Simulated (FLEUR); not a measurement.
**Collinear magnetic orders of 1 ML Cr on Os(0001), fcc site, 1 substrate layers with FLEUR**

A self-consistent run ends on one state, which hangs on the start. Several orders of 1 ML Cr on Os(0001), fcc site, 1 substrate layers are started in FLEUR and their energies compared.

Main program and level: FLEUR MaX-R8.1; PBE; all-electron FLAPW film, Dirac cores, scalar-relativistic bands.

Report form: the programs' logs are mostly left out.

### 1. The structure

The cell holds 2 atoms: 1 Os and 1 Cr. Its edges and angles: a = 2.734 Å, b = 2.734 Å, c = 16.125 Å, α = 90.0°, β = 90.0°, γ = 120.0°. Pseudomorphic film on a typed substrate lattice, hard-sphere layer spacings, unrelaxed. Vacuum lies along c.

### 2. Run 1 (ferro +)

The parallel start comes first: it shows whether parallel moments hold.

inpgen writes inp.xml from crystal.txt; cutoffs, mixing, functional, smearing and local orbitals are then set in the file. The k list default-1 (kpts.xml, not shown) is a Γ-centred 12×12×1 mesh; where the ranks do not divide the number of points, some are split in two of half the weight.

Contents of inp.xml:

```
<?xml version="1.0" encoding="UTF-8" standalone="no"?>
<fleurInput fleurInputVersion="0.39">
   <comment>
      CrOs
   </comment>
   <calculationSetup>
      <cutoffs Kmax="3.6" Gmax="10.8" GmaxXC="10.8" numbands="0"/>
      <scfLoop itmax="120" minDistance="0.00002" maxIterBroyd="15" imix="Anderson" alpha="0.03" precondParam="0.0" spinf="2.0" sdNocoIR="T"/>
      <coreElectrons ctail="T" frcor="F" kcrel="0" coretail_lmax="0"/>
      <xcFunctional name="pbe" relativisticCorrections="F"/>
      <magnetism jspins="2"/>
      <soc l_soc="F" theta="0.0" phi="0.0" spav="F"/>
      <expertModes spex="0" secvar="F"/>
      <geometryOptimization l_f="F" forcealpha="1.0" forcemix="BFGS" epsdisp="0.00001" epsforce="0.00001"/>
      <ldaU l_linMix="F" mixParam="0.05" spinf="1.0"/>
   </calculationSetup>
   <cell>
      <bzIntegration valenceElectrons="28.0" mode="hist" fermiSmearingEnergy="0.00293995">
         <kPointListSelection listName="default-1"/>
         <xi:include xmlns:xi="http://www.w3.org/2001/XInclude" href="kpts.xml"> </xi:include>
      </bzIntegration>
      <xi:include xmlns:xi="http://www.w3.org/2001/XInclude" href="sym.xml"> </xi:include>
      <filmLattice scale="1.0" dVac="9.58" dTilda="12.08">
         <bravaisMatrixFilm>
            <row-1>    5.1667001356448914     0.0000000143052268</row-1>
            <row-2>   -2.5833500802096001     4.4744935640505812</row-2>
         </bravaisMatrixFilm>
         <vacuumEnergyParameters vacuum="1" spinUp="-.25" spinDown="-.25"/>
         <vacuumEnergyParameters vacuum="2" spinUp="-.25" spinDown="-.25"/>
      </filmLattice>
   </cell>
   <atomSpecies>
      <species name="Osmium (Os)" element="Os" atomicNumber="76">
         <mtSphere radius="2.38" gridPoints="787" logIncrement="0.017"/>
         <atomicCutoffs lmax="8" lnonsphr="6"/>
         <electronConfig flipSpins="F">
            <coreConfig>(1s1/2) (2s1/2) (2p1/2) (2p3/2) (3s1/2) (3p1/2) (3p3/2) (4s1/2) (3d3/2) (3d5/2) (4p1/2) (4p3/2) (5s1/2) (4d3/2) (4d5/2) (4f5/2) (4f7/2)</coreConfig>
            <valenceConfig>(5p1/2) (5p3/2) (6s1/2) (5d3/2) (5d5/2)</valenceConfig>
            <stateOccupation state="(5d3/2)" spinUp="1.200000" spinDown="1.200000"/>
            <stateOccupation state="(5d5/2)" spinUp="1.800000" spinDown="1.800000"/>
         </electronConfig>
         <energyParameters s="6" p="6" d="5" f="5"/>
         <lo type="SCLO" l="1" n="5" eDeriv="0"/>
      </species>
      <species name="Chromium (2.500" element="Cr" atomicNumber="24">
         <mtSphere radius="2.38" gridPoints="787" logIncrement="0.015"/>
         <atomicCutoffs lmax="8" lnonsphr="6"/>
         <electronConfig flipSpins="F">
            <coreConfig>(1s1/2) (2s1/2) (2p1/2) (2p3/2)</coreConfig>
            <valenceConfig>(3s1/2) (3p1/2) (3p3/2) (4s1/2) (3d3/2) (3d5/2)</valenceConfig>
            <stateOccupation state="(4s1/2)" spinUp="0.5" spinDown="0.5"/>
            <stateOccupation state="(3d3/2)" spinUp="1.0" spinDown="1.0"/>
            <stateOccupation state="(3d5/2)" spinUp="2.75" spinDown="0.25"/>
         </electronConfig>
         <energyParameters s="4" p="4" d="3" f="4"/>
         <lo type="SCLO" l="0" n="3" eDeriv="0"/>
         <lo type="SCLO" l="1" n="3" eDeriv="0"/>
      </species>
   </atomSpecies>
   <atomGroups>
      <atomGroup species="Osmium (Os)">
         <filmPos label="                   1">.0000000000 .0000000000 -2.0077129925</filmPos>
         <force calculate="T" relaxXYZ="TTT"/>
      </atomGroup>
      <atomGroup species="Chromium (2.500">
         <filmPos label="                   2">-1.000/3.000 1.000/3.000 2.0077129925</filmPos>
         <force calculate="T" relaxXYZ="TTT"/>
      </atomGroup>
   </atomGroups>
   <output dos="F" band="F" slice="F">
      <bandDOS minEnergy="-.5*Htr" maxEnergy="0.5*Htr" sigma="0.015" storeEVData="T"/>
      <plotting iplot="0" polar="F">
         <plot TwoD="T" vec1="  1.0  0.0  0.0" vec2="  0.0  1.0  0.0" vec3="  0.0  0.0  1.0" zero="  0.0  0.0 -0.5" file="plot"/>
      </plotting>
      <moessbauerParams electricFieldGradient="F" isomerShift="F" coreHyperfine="F" valenceHyperfine="F"/>
   </output>
</fleurInput>
```

Contents of crystal.txt:

```
CrOs
&input film=T cartesian=F /
2.73409996739  0.00000000757  0.00000000000
-1.36704999025  2.36780002446  0.00000000000
0.00000000000  0.00000000000  1.00000000000
1.8897261246
1.0 1.0 1.0

2
76 0.00000000000  0.00000000000  -2.00771299250
24 0.66666666667  0.33333333333  2.00771299250 : 2.500

&kpt div1=12 div2=12 div3=1 gamma=T /
```

Started as:

```
OMP_NUM_THREADS=1 inpgen -f crystal.txt > inpgen.log  # inp.xml is then edited as shown
OMP_NUM_THREADS=1 mpirun -n 2 fleur_MPI > fleur.log
```

The job ended after 2.4 min (2 MPI ranks of Arm Neoverse V1, shared host; peak memory 0.18 GiB).

Numbers from this step:

```yaml
free_energy: -498860.2341 eV
program_s_band_gap_on_this_mesh_in_a_metal_only_a_level_spacing: 0 eV
magnetization: 0.4908 μB
final_state: ferromagnetic, with opposed induced moments
largest_moment: 0.5012 μB
```

After 104 cycles the largest moment stands at 0.501 μB.

### 3. Order 2, typed as antiferro q=(0,1/2,0) +-

An opposed order shows whether neighbours prefer unlike signs.

This order needs a doubled cell of 4 atoms. The mesh is halved along the doubled vector, so that both cells sample the same points. The k list default-1 (kpts.xml, not shown) is a Γ-centred 12×6×1 mesh.

inp.xml, as its differences from that of step 2:

```diff
@@ -17,3 +17,3 @@
    <cell>
-      <bzIntegration valenceElectrons="28.0" mode="hist" fermiSmearingEnergy="0.00293995">
+      <bzIntegration valenceElectrons="56.0" mode="hist" fermiSmearingEnergy="0.00293995">
          <kPointListSelection listName="default-1"/>
@@ -24,4 +24,4 @@
          <bravaisMatrixFilm>
-            <row-1>    5.1667001356448914     0.0000000143052268</row-1>
-            <row-2>   -2.5833500802096001     4.4744935640505812</row-2>
+            <row-1>    5.1667001972688604     0.0000000000000000</row-1>
+            <row-2>   -5.1667001972688604     8.9489870356557599</row-2>
          </bravaisMatrixFilm>
@@ -58,2 +58,16 @@
       </species>
+      <species name="Chromium (-2.500" element="Cr" atomicNumber="24">
+         <mtSphere radius="2.38" gridPoints="787" logIncrement="0.015"/>
+         <atomicCutoffs lmax="8" lnonsphr="6"/>
+         <electronConfig flipSpins="F">
+            <coreConfig>(1s1/2) (2s1/2) (2p1/2) (2p3/2)</coreConfig>
+            <valenceConfig>(3s1/2) (3p1/2) (3p3/2) (4s1/2) (3d3/2) (3d5/2)</valenceConfig>
+            <stateOccupation state="(4s1/2)" spinUp="0.5" spinDown="0.5"/>
+            <stateOccupation state="(3d3/2)" spinUp="1.0" spinDown="1.0"/>
+            <stateOccupation state="(3d5/2)" spinUp="0.25" spinDown="2.75"/>
+         </electronConfig>
+         <energyParameters s="4" p="4" d="3" f="4"/>
+         <lo type="SCLO" l="0" n="3" eDeriv="0"/>
+         <lo type="SCLO" l="1" n="3" eDeriv="0"/>
+      </species>
    </atomSpecies>
@@ -64,4 +78,12 @@
       </atomGroup>
+      <atomGroup species="Osmium (Os)">
+         <filmPos label="                   2">.0000000000 1.000/2.000 -2.0077129925</filmPos>
+         <force calculate="T" relaxXYZ="TTT"/>
+      </atomGroup>
       <atomGroup species="Chromium (2.500">
-         <filmPos label="                   2">-1.000/3.000 1.000/3.000 2.0077129925</filmPos>
+         <filmPos label="                   3">-1.000/3.000 1.000/6.000 2.0077129925</filmPos>
+         <force calculate="T" relaxXYZ="TTT"/>
+      </atomGroup>
+      <atomGroup species="Chromium (-2.500">
+         <filmPos label="                   4">-1.000/3.000 -1.000/3.000 2.0077129925</filmPos>
          <force calculate="T" relaxXYZ="TTT"/>
```

Contents of crystal.txt:

```
CrOs
&input film=T cartesian=F /
2.73410000000  0.00000000000  0.00000000000
-2.73410000000  4.73560000000  0.00000000000
0.00000000000  0.00000000000  1.00000000000
1.8897261246
1.0 1.0 1.0

4
76 0.00000000000  0.00000000000  -2.00771299250
76 0.00000000000  0.50000000000  -2.00771299250
24 0.66666650000  0.16666650000  2.00771299250 : 2.500
24 0.66666650000  0.66666650000  2.00771299250 : -2.500

&kpt div1=12 div2=6 div3=1 gamma=T /
```

Wall time 7.5 min (2 MPI ranks); peak memory 0.84 GiB; 15 min of CPU time.

Spin moment in the muffin-tin sphere by atom:

| atom | spin moment in the muffin-tin sphere (μB) |
| --- | --- |
| Os1 | 0.07 |
| Os2 | -0.07 |
| Cr3 | 2.62 |
| Cr4 | -2.62 |

Numbers from this step:

| Item | Value |
| --- | --- |
| free energy | -997720.8598 eV |
| program's band gap on this mesh (in a metal only a level spacing) | 0.02184 eV |
| magnetization | 0 μB |
| final state | antiferromagnetic |

It lies 196 meV a seeded atom under the first start, and its largest moment is 2.62 μB against 0.501 μB.

### 4. Run 3 (no spin polarisation)

Without spin polarisation no moment can form, so the difference from the other runs is what forming moments gains.

The k list default-1 (kpts.xml, not shown) is a Γ-centred 12×12×1 mesh.

inp.xml, as its differences from that of step 3:

```diff
@@ -10,3 +10,3 @@
       <xcFunctional name="pbe" relativisticCorrections="F"/>
-      <magnetism jspins="2"/>
+      <magnetism jspins="1"/>
       <soc l_soc="F" theta="0.0" phi="0.0" spav="F"/>
@@ -17,3 +17,3 @@
    <cell>
-      <bzIntegration valenceElectrons="56.0" mode="hist" fermiSmearingEnergy="0.00293995">
+      <bzIntegration valenceElectrons="28.0" mode="hist" fermiSmearingEnergy="0.00293995">
          <kPointListSelection listName="default-1"/>
@@ -24,4 +24,4 @@
          <bravaisMatrixFilm>
-            <row-1>    5.1667001972688604     0.0000000000000000</row-1>
-            <row-2>   -5.1667001972688604     8.9489870356557599</row-2>
+            <row-1>    5.1667001356448914     0.0000000143052268</row-1>
+            <row-2>   -2.5833500802096001     4.4744935640505812</row-2>
          </bravaisMatrixFilm>
@@ -44,3 +44,3 @@
       </species>
-      <species name="Chromium (2.500" element="Cr" atomicNumber="24">
+      <species name="Chromium (Cr)" element="Cr" atomicNumber="24">
          <mtSphere radius="2.38" gridPoints="787" logIncrement="0.015"/>
@@ -50,19 +50,5 @@
             <valenceConfig>(3s1/2) (3p1/2) (3p3/2) (4s1/2) (3d3/2) (3d5/2)</valenceConfig>
-            <stateOccupation state="(4s1/2)" spinUp="0.5" spinDown="0.5"/>
-            <stateOccupation state="(3d3/2)" spinUp="1.0" spinDown="1.0"/>
-            <stateOccupation state="(3d5/2)" spinUp="2.75" spinDown="0.25"/>
-         </electronConfig>
-         <energyParameters s="4" p="4" d="3" f="4"/>
-         <lo type="SCLO" l="0" n="3" eDeriv="0"/>
-         <lo type="SCLO" l="1" n="3" eDeriv="0"/>
-      </species>
-      <species name="Chromium (-2.500" element="Cr" atomicNumber="24">
-         <mtSphere radius="2.38" gridPoints="787" logIncrement="0.015"/>
-         <atomicCutoffs lmax="8" lnonsphr="6"/>
-         <electronConfig flipSpins="F">
-            <coreConfig>(1s1/2) (2s1/2) (2p1/2) (2p3/2)</coreConfig>
-            <valenceConfig>(3s1/2) (3p1/2) (3p3/2) (4s1/2) (3d3/2) (3d5/2)</valenceConfig>
-            <stateOccupation state="(4s1/2)" spinUp="0.5" spinDown="0.5"/>
-            <stateOccupation state="(3d3/2)" spinUp="1.0" spinDown="1.0"/>
-            <stateOccupation state="(3d5/2)" spinUp="0.25" spinDown="2.75"/>
+            <stateOccupation state="(4s1/2)" spinUp="0.500000" spinDown="0.500000"/>
+            <stateOccupation state="(3d3/2)" spinUp="1.000000" spinDown="1.000000"/>
+            <stateOccupation state="(3d5/2)" spinUp="1.500000" spinDown="1.500000"/>
          </electronConfig>
@@ -78,12 +64,4 @@
       </atomGroup>
-      <atomGroup species="Osmium (Os)">
-         <filmPos label="                   2">.0000000000 1.000/2.000 -2.0077129925</filmPos>
-         <force calculate="T" relaxXYZ="TTT"/>
-      </atomGroup>
-      <atomGroup species="Chromium (2.500">
-         <filmPos label="                   3">-1.000/3.000 1.000/6.000 2.0077129925</filmPos>
-         <force calculate="T" relaxXYZ="TTT"/>
-      </atomGroup>
-      <atomGroup species="Chromium (-2.500">
-         <filmPos label="                   4">-1.000/3.000 -1.000/3.000 2.0077129925</filmPos>
+      <atomGroup species="Chromium (Cr)">
+         <filmPos label="                   2">-1.000/3.000 1.000/3.000 2.0077129925</filmPos>
          <force calculate="T" relaxXYZ="TTT"/>
```

Contents of crystal.txt:

```
CrOs
&input film=T cartesian=F /
2.73409996739  0.00000000757  0.00000000000
-1.36704999025  2.36780002446  0.00000000000
0.00000000000  0.00000000000  1.00000000000
1.8897261246
1.0 1.0 1.0

2
76 0.00000000000  0.00000000000  -2.00771299250
24 0.66666666667  0.33333333333  2.00771299250

&kpt div1=12 div2=12 div3=1 gamma=T /
```

Run time: 25 s. Hardware: 2 MPI ranks; peak memory 0.14 GiB; 50 s of CPU time.

Numbers from this step:

```
free energy                                                       : -498860.2334 eV
program's band gap on this mesh (in a metal only a level spacing) : 0.05678 eV
final state                                                       : non-magnetic (no spin polarisation)
```

It lies 0.667 meV a seeded atom over the first start.

### 5. Energies of the orders

Free energies are divided by the number of seeded atoms, so that cells of unlike size compare. Wavevectors q in the names are fractions of the primitive cell's reciprocal vectors.

Orders:

| start | final state | typed order kept | energy over the lowest (meV a seeded atom) | largest sphere moment (μB) | net moment (μB a primitive cell) | mesh matched | CPU time (s) |
| --- | --- | --- | --- | --- | --- | --- | --- |
| ferro + | ferromagnetic, with opposed induced moments | yes | 195.8 | 0.5012 | 0.4908 | yes | 286.3 |
| antiferro q=(0,1/2,0) +- | antiferromagnetic | yes | 0 | 2.617 | 0 | yes | 897.2 |
| no spin polarisation | non-magnetic | - | 196.5 | 0 | 0 | yes | 49.81 |

### 6. Spin–orbit coupling, moments along z

Spin–orbit coupling ties the spins to the lattice and lets orbital moments form.

A new self-consistent run of the start antiferro q=(0,1/2,0) +-, with the moments along z. The k list default-1 (kpts.xml, not shown) is a Γ-centred 12×6×1 mesh.

inp.xml, as its differences from that of step 2:

```diff
@@ -6,3 +6,3 @@
    <calculationSetup>
-      <cutoffs Kmax="3.6" Gmax="10.8" GmaxXC="10.8" numbands="0"/>
+      <cutoffs Kmax="3.6" Gmax="10.8" GmaxXC="10.8" numbands="136"/>
       <scfLoop itmax="120" minDistance="0.00002" maxIterBroyd="15" imix="Anderson" alpha="0.03" precondParam="0.0" spinf="2.0" sdNocoIR="T"/>
@@ -11,3 +11,3 @@
       <magnetism jspins="2"/>
-      <soc l_soc="F" theta="0.0" phi="0.0" spav="F"/>
+      <soc l_soc="T" theta="0.0" phi="0.0" spav="F"/>
       <expertModes spex="0" secvar="F"/>
@@ -17,3 +17,3 @@
    <cell>
-      <bzIntegration valenceElectrons="28.0" mode="hist" fermiSmearingEnergy="0.00293995">
+      <bzIntegration valenceElectrons="56.0" mode="hist" fermiSmearingEnergy="0.00293995">
          <kPointListSelection listName="default-1"/>
@@ -24,4 +24,4 @@
          <bravaisMatrixFilm>
-            <row-1>    5.1667001356448914     0.0000000143052268</row-1>
-            <row-2>   -2.5833500802096001     4.4744935640505812</row-2>
+            <row-1>    5.1667001972688604     0.0000000000000000</row-1>
+            <row-2>   -5.1667001972688604     8.9489870356557599</row-2>
          </bravaisMatrixFilm>
@@ -58,2 +58,16 @@
       </species>
+      <species name="Chromium (-2.500" element="Cr" atomicNumber="24">
+         <mtSphere radius="2.38" gridPoints="787" logIncrement="0.015"/>
+         <atomicCutoffs lmax="8" lnonsphr="6"/>
+         <electronConfig flipSpins="F">
+            <coreConfig>(1s1/2) (2s1/2) (2p1/2) (2p3/2)</coreConfig>
+            <valenceConfig>(3s1/2) (3p1/2) (3p3/2) (4s1/2) (3d3/2) (3d5/2)</valenceConfig>
+            <stateOccupation state="(4s1/2)" spinUp="0.5" spinDown="0.5"/>
+            <stateOccupation state="(3d3/2)" spinUp="1.0" spinDown="1.0"/>
+            <stateOccupation state="(3d5/2)" spinUp="0.25" spinDown="2.75"/>
+         </electronConfig>
+         <energyParameters s="4" p="4" d="3" f="4"/>
+         <lo type="SCLO" l="0" n="3" eDeriv="0"/>
+         <lo type="SCLO" l="1" n="3" eDeriv="0"/>
+      </species>
    </atomSpecies>
@@ -64,4 +78,12 @@
       </atomGroup>
+      <atomGroup species="Osmium (Os)">
+         <filmPos label="                   2">.0000000000 1.000/2.000 -2.0077129925</filmPos>
+         <force calculate="T" relaxXYZ="TTT"/>
+      </atomGroup>
       <atomGroup species="Chromium (2.500">
-         <filmPos label="                   2">-1.000/3.000 1.000/3.000 2.0077129925</filmPos>
+         <filmPos label="                   3">-1.000/3.000 1.000/6.000 2.0077129925</filmPos>
+         <force calculate="T" relaxXYZ="TTT"/>
+      </atomGroup>
+      <atomGroup species="Chromium (-2.500">
+         <filmPos label="                   4">-1.000/3.000 -1.000/3.000 2.0077129925</filmPos>
          <force calculate="T" relaxXYZ="TTT"/>
```

Contents of crystal.txt:

```
CrOs
&input film=T cartesian=F /
2.73410000000  0.00000000000  0.00000000000
-2.73410000000  4.73560000000  0.00000000000
0.00000000000  0.00000000000  1.00000000000
1.8897261246
1.0 1.0 1.0

4
76 0.00000000000  0.00000000000  -2.00771299250
76 0.00000000000  0.50000000000  -2.00771299250
24 0.66666650000  0.16666650000  2.00771299250 : 2.500
24 0.66666650000  0.66666650000  2.00771299250 : -2.500

&soc 0.0000000 0.0000000 /
&kpt div1=12 div2=6 div3=1 gamma=T /
```

The job ended after 23 min (2 MPI ranks; peak memory 1.2 GiB; 45 min of CPU time).

Spin moment in the muffin-tin sphere by atom:

| atom | spin moment in the muffin-tin sphere (μB) |
| --- | --- |
| Os1 | 0.06 |
| Os2 | -0.06 |
| Cr3 | 2.62 |
| Cr4 | -2.62 |

This step gave:

| Property | Result |
| --- | --- |
| free energy | -997722.9157 eV |
| program's band gap on this mesh (in a metal only a level spacing) | 2.83e-7 eV |
| magnetization | 0 μB |
| final state | antiferromagnetic |
| orbital moment along the spin | -0.01427 μB |

Orbital moment in the sphere, along the spin axis by atom:

| atom | orbital moment in the sphere, along the spin axis (μB) |
| --- | --- |
| Os1 | 0.0003 |
| Os2 | -0.0003 |
| Cr3 | -0.0143 |
| Cr4 | 0.0143 |

### 7. What came out

```
lowest state found                                                          : antiferromagnetic (typed antiferro q=(0,1/2,0) +-)
largest site spin moment                                                    : 2.62 μB
next finished state                                                         : ferromagnetic, with opposed induced moments, 196 meV a seeded atom higher
energy gained by spin polarisation                                          : 196 meV a seeded atom
orbital moment on the atom of largest spin, along its spin (spin–orbit run) : -0.0143 μB
```

**Reading.** The lowest state found is antiferromagnetic, reached from the start antiferro q=(0,1/2,0) +-, with moments up to 2.62 μB. The next finished state costs 196 meV a seeded atom. On the atom of largest spin the orbital moment is almost quenched. Only 3 starts were tried; other patterns of signs, canted and longer-period orders were not. With one substrate layer the cell is a free-standing, unrelaxed film and no surface; fcc and hcp sites are then the same.

[Logs and program files are shortened in this print: banners, set-up blocks, solver, clock and traceback lines can be left out without a mark of their own.]

[Logs are printed without paths, hosts, clocks, repeated set-up lines and the standing remarks that a program may print on its own settings, such as how far it seeks lower states.]

[Hosts, paths, dates, database ids (printed as entryN), source tags and the programs' standing remarks are cut or masked in the printed files.]

[Where a cell is said to come from a database of computed structures, the database is the Materials Project.]
